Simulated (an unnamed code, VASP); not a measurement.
**Cross-check of RbHgCl3 between VASP and the unnamed code**

One calculation is typed for both programs; each brings its own data sets and cutoff. How far apart do they land? The cell is invented: As first built, before any earlier steps moved the atoms (in the runner's words): it takes the CsHgCl3 structure with some of its atoms replaced by other elements, volume scaled by an estimate. It may not be a known or stable phase. The cell is taken from a series of VASP runs on this material, whose earlier steps may have relaxed, scaled or displaced it; both programs get it as it stands.

Method: plane waves, with VASP 6.6.1 beside it; band structure at HSE06, in the unnamed code.

### 1. Set-up

The structure is trigonal, space group R3m (No. 160). Conventional cell: a = 7.460 Å, b = 7.460 Å, c = 9.118 Å, α = 90.00°, β = 90.00°, γ = 120.00°. Nearest to Hg lie 6 Cl at 2.63 to 2.64 Å. Nearest to Rb lie 12 Cl at 3.71 to 3.74 Å. Nearest to Cl lie 2 Hg at 2.63 to 2.64 Å and 4 Rb at 3.71 to 3.74 Å. As first built, before any earlier steps moved the atoms (in the runner's words): sites of the CsHgCl3 structure (space group 160) filled with other elements, volume scaled by an estimate. Farther neighbours and most contacts between anions are not listed.

Structure file:

```xyz
5
Lattice="3.7300 2.1535 3.0392 -3.7300 2.1535 3.0392 0.0000 -4.3071 3.0392" Properties=species:S:1:pos:R:3 pbc="T T T"
Hg    0.0000    0.0000    4.7309
Rb    0.0000    0.0000    0.1114
Cl    0.0000    2.1383    3.1817
Cl    1.8518   -1.0692    3.1817
Cl   -1.8518   -1.0692    3.1817
```

### 2. VASP: band structure, HSE06

Levels along a path test the potential and the projectors away from the mesh points.

Lines of VASP's logs that name or quote its potential files are left out.

The run reads the wave functions of an earlier VASP run, which isn't shown here.

Contents of INCAR:

```
SYSTEM = RbHgCl3
PREC = Accurate
ENCUT = 407
EDIFF = 1E-06
NELM = 100
ISMEAR = 0
SIGMA = 0.05
LREAL = .FALSE.
ALGO = Normal
LHFCALC = .TRUE.
AEXX = 0.25
GGA = PE
HFSCREEN = 0.2
LASPH = .TRUE.
NBANDS = 27
PRECFOCK = Fast
LORBIT = 11
LWAVE = .FALSE.
LCHARG = .FALSE.
KPAR = 2
```

Contents of POSCAR:

```
RbHgCl3
1.0
    3.7300234392      2.1535295486      3.0391947212
   -3.7300234392      2.1535295486      3.0391947212
    0.0000000000     -4.3070590972      3.0391947212
Hg Rb Cl
1 1 3
Direct
    0.5188776147      0.5188776147      0.5188776147
    0.0122231068      0.0122231068      0.0122231068
    0.5144568778      0.5144568778      0.0179855230
    0.5144568778      0.0179855230      0.5144568778
    0.0179855230      0.5144568778      0.5144568778
```

Contents of KPOINTS:

```
Automatic mesh
0
Gamma
3 3 3
0 0 0
```

Contents of KPOINTS_OPT:

```
Line mode
6
Line-mode
Reciprocal
  0.00000000   0.00000000   0.00000000 GAMMA
  0.49930507  -0.50069493   0.49930507 P

  0.49930507  -0.50069493   0.49930507 P
  0.50000000  -0.50000000   0.50000000 Z

  0.50000000  -0.50000000   0.50000000 Z
  0.49861014   0.49861014   0.49861014 Q

  0.49861014   0.49861014   0.49861014 Q
  0.00000000   0.00000000   0.00000000 GAMMA

  0.00000000   0.00000000   0.00000000 GAMMA
  0.50000000  -0.50000000   0.00000000 F

  0.50000000  -0.50000000   0.00000000 F
  0.50069493  -0.49930507  -0.49930507 P1

  0.50069493  -0.49930507  -0.49930507 P1
  0.50138986  -0.49861014  -0.49861014 Q1

  0.50138986  -0.49861014  -0.49861014 Q1
  0.50000000   0.00000000   0.00000000 L

  0.50000000   0.00000000   0.00000000 L
  0.50000000  -0.50000000   0.50000000 Z
```

PAW data sets: Hg, Rb_sv and Cl (PBE family, release 64).

Run with:

```
> mpirun -np 2 vasp_std
```

Numbers of over 12 decimals in the logs are rounded to 6 here.

What it wrote:

```text
[banner, memory and clock lines left out]
running    2 mpi-ranks, on    1 nodes
 distrk:  each k-point on    1 cores,    2 groups
 distr:  one band on    1 cores,    1 groups

 POSCAR found type information on POSCAR HgRbCl
 POSCAR found :  3 types and       5 ions
 LDA part: xc-table for (Slater+PW92), standard interpolation
 found WAVECAR, reading the header
 POSCAR, INCAR and KPOINTS ok, starting setup
 FFT: planning ... GRIDC
 FFT: planning ... GRID_SOFT
 FFT: planning ... GRID
 reading WAVECAR
 the WAVECAR file was read successfully
 initial charge from wavefunction
 entering main loop
       N       E                     dE             d eps       ncg     rms          rms(c)
DAV:   1    -0.152489922248E+02   -0.15249E+02   -0.65939E-01   324   0.668E+00    0.265E+00
DAV:   2    -0.152639652031E+02   -0.14973E-01   -0.59893E-02   385   0.157E+00    0.167E+00
DAV:   3    -0.152611645134E+02    0.28007E-02   -0.56539E-03   412   0.531E-01    0.964E-01
DAV:   4    -0.152604620377E+02    0.70248E-03   -0.11476E-03   448   0.224E-01    0.574E-01
DAV:   5    -0.152603008134E+02    0.16122E-03   -0.23024E-04   378   0.103E-01    0.344E-01
DAV:   6    -0.152602547021E+02    0.46111E-04   -0.51318E-05   442   0.526E-02    0.204E-01
DAV:   7    -0.152602399868E+02    0.14715E-04   -0.14076E-05   386   0.285E-02    0.121E-01
DAV:   8    -0.152602355765E+02    0.44103E-05   -0.51786E-06   391   0.169E-02    0.725E-02
DAV:   9    -0.152602343387E+02    0.12378E-05   -0.16377E-06   282   0.987E-03    0.435E-02
DAV:  10    -0.152602339921E+02    0.34663E-06   -0.77712E-07   263   0.669E-03
   1 F= -.15260234E+02 E0= -.15260234E+02  d E =-.409978E-20
 Start KPOINTS_OPT (optional k-point list driver)
k-point batch [1-6\54]
       N       E                     dE             ncg
DAV:   1    -0.119228338875E+03   -0.40905E+04      324
DAV:   2    -0.182802397939E+04   -0.17088E+04      401
DAV:   3    -0.202092895050E+04   -0.19290E+03      383
DAV:   4    -0.202647132088E+04   -0.55424E+01      455
DAV:   5    -0.202657341596E+04   -0.10210E+00      439
DAV:   6    -0.202657542720E+04   -0.20112E-02      457
DAV:   7    -0.202657545705E+04   -0.29853E-04      428
DAV:   8    -0.202657545743E+04   -0.38034E-06      300
[...]
k-point batch [49-54\54]
       N       E                     dE             ncg
DAV:   1    -0.892808526984E+02   -0.57117E+04      324
DAV:   2    -0.183564231580E+04   -0.17464E+04      396
DAV:   3    -0.202472596187E+04   -0.18908E+03      402
DAV:   4    -0.203040202860E+04   -0.56761E+01      474
DAV:   5    -0.203051262405E+04   -0.11060E+00      421
DAV:   6    -0.203051519816E+04   -0.25741E-02      493
DAV:   7    -0.203051523669E+04   -0.38524E-04      407
DAV:   8    -0.203051523719E+04   -0.49961E-06      297
```

Parts of OUTCAR (step 2):

```text
ion  position               nearest neighbor table
   1  0.519  0.519  0.519-   3 2.63   4 2.63   5 2.63   3 2.64   4 2.64   5 2.64   2 4.50   2 4.55
                             2 4.55   2 4.55   2 4.59   2 4.59   2 4.59   2 4.62
   2  0.012  0.012  0.012-   3 3.71   4 3.71   5 3.71   5 3.73   4 3.73   5 3.73   4 3.73   3 3.73
                             3 3.73   3 3.74   5 3.74   4 3.74   1 4.50   1 4.55   1 4.55   1 4.55
   3  0.514  0.514  0.018-   1 2.63   1 2.64   2 3.71   2 3.73   2 3.73   2 3.74
   4  0.514  0.018  0.514-   1 2.63   1 2.64   2 3.71   2 3.73   2 3.73   2 3.74
   5  0.018  0.514  0.514-   1 2.63   1 2.64   2 3.71   2 3.73   2 3.73   2 3.74

  LATTYP: Found a trigonal (rhomboedric) cell.
 ALAT       =     5.2713814717
 COS(alpha) =    -0.0013917959

 Subroutine GETGRP returns: Found  6 space group operations
 (whereof  6 operations were pure point group operations)

The static configuration has the point symmetry C_3v.

 Found      6 irreducible k-points:

   k-points           NKPTS =      6   k-points in BZ     NKDIM =     27   number of bands    NBANDS=     27

   dimension x,y,z NGX =    36 NGY =   36 NGZ =   36
   dimension x,y,z NGXF=    72 NGYF=   72 NGZF=   72

   ENCUT  =  407.0 eV  29.91 Ry    5.47 a.u.   8.67  8.67  8.67*2*pi/ulx,y,z

   NELECT =      42.0000    total number of electrons

 k-points in reciprocal lattice and weights: Automatic mesh
   0.00000000  0.00000000  0.00000000       0.037
   0.33333333  0.00000000  0.00000000       0.222
   0.33333333  0.33333333  0.00000000       0.222
  -0.33333333  0.33333333  0.00000000       0.222
   0.33333333  0.33333333  0.33333333       0.074
  -0.33333333  0.33333333  0.33333333       0.222

  exchange ACFDT corr.  =         0.00000000  see jH, gK, PRB 81, 115126

 average (electrostatic) potential at core
       1 -36.7358       2 -33.2814       3 -90.2877       4 -90.2877       5 -90.2877

 E-fermi :  -0.9461

 k-point     1 :       0.0000    0.0000    0.0000
  band No.  band energies     occupation
    ...
     17      -2.4475      2.00000
     18      -2.4475      2.00000
     19      -2.2050      2.00000
     20      -2.2050      2.00000
     21      -2.1999      2.00000
     22      -0.0880      0.00000
     23       5.0535      0.00000
     24       6.6044      0.00000
     25       6.6044      0.00000
     26       7.9849      0.00000
    ...

 k-point     2 :       0.3333    0.0000    0.0000
  band No.  band energies     occupation
    ...
     17      -2.5700      2.00000
     18      -2.4412      2.00000
     19      -2.4398      2.00000
     20      -2.2951      2.00000
     21      -2.2901      2.00000
     22       2.2465      0.00000
     23       6.1403      0.00000
     24       7.2226      0.00000
     25       7.4819      0.00000
     26       8.3200      0.00000
    ...

 k-point     3 :       0.3333    0.3333    0.0000
  band No.  band energies     occupation
    ...
     17      -2.7281      2.00000
     18      -2.4714      2.00000
     19      -2.3858      2.00000
     20      -2.0810      2.00000
     21      -1.2734      2.00000
     22       3.4072      0.00000
     23       6.9229      0.00000
     24       7.8677      0.00000
     25       7.9086      0.00000
     26       8.5483      0.00000
    ...

  energy-cutoff  :      407.00
  volume of cell :      146.48
      direct lattice vectors                 reciprocal lattice vectors
     3.730023439  2.153529549  3.039194721     0.134047415  0.077392329  0.109678176
    -3.730023439  2.153529549  3.039194721    -0.134047415  0.077392329  0.109678176
     0.000000000 -4.307059097  3.039194721     0.000000000 -0.154784657  0.109678176

 POSITION                                       TOTAL-FORCE (eV/Angst)
 -----------------------------------------------------------------------------------
      0.00000      0.00000      4.73091         0.000000      0.000000      0.004433
      0.00000      0.00000      0.11145         0.000000      0.000000      0.016632
      0.00000      2.13833      3.18173         0.000000      0.026960     -0.007022
      1.85185     -1.06917      3.18173         0.023348     -0.013480     -0.007022
     -1.85185     -1.06917      3.18173        -0.023348     -0.013480     -0.007022
 -----------------------------------------------------------------------------------
    total drift:                               -0.000003      0.000002     -0.000429

  FREE ENERGIE OF THE ION-ELECTRON SYSTEM (eV)
  ---------------------------------------------------
  free  energy   TOTEN  =       -15.2602339921 eV

  energy  without entropy=      -15.2602339921  energy(sigma->0) =      -15.26023399

 total charge
# of ion       s       p       d       tot
------------------------------------------
    1        0.484   0.293   9.522  10.300
    2        1.936   5.417   0.008   7.360
    3        1.592   3.537   0.000   5.129
    4        1.592   3.537   0.000   5.129
    5        1.592   3.537   0.000   5.129
--------------------------------------------------
tot          7.195  16.321   9.530  33.046

[... 3 further parts left out ...]
```

(Continued in part 2 of 2.)

[Lines on the potential files, build, host, timing and source positions are cut from VASP's logs without a mark.]

[Logs are printed without paths, hosts, clocks, repeated set-up lines and the standing remarks that a program may print on its own settings, such as how far it seeks lower states.]

[Hosts, paths, dates, database ids (printed as entryN), source tags and the programs' standing remarks are cut or masked in the printed files.]
